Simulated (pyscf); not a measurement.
Structures and frequencies: ωB97X-D3(BJ)/def2-SVP in PySCF.

Problem. H₃Si–GeH₃ (SMILES [SiH3][GeH3]) + H₂O (SMILES O) -> SiH₄ (SMILES [SiH4]) + HO–GeH₃ (SMILES [OH][GeH3])
Surface: singlet. Broken: Ge–Si, H–O. Formed: H–Si, Ge–O. Give ΔE‡ and ΔE from ωB97M-D3(BJ)/def2-TZVP, relative to the separated reactants.

Solution. ΔE‡ = 2.10 eV, ΔE = -0.09 eV. Zero-point energy shifts the barrier by -0.02 eV. It is a four-centre exchange, with an imaginary mode of 493i cm⁻¹. The same reactants have a lower exit, to HO–SiH₃ + GeH₄ (barrier +1.53 eV at ωB97M-D3(BJ)/def2-TZVP, against +2.10 eV here). This is the saddle that the search found; another between the same sides may lie lower. Elements up to Kr have no core potential and no relativistic terms here.
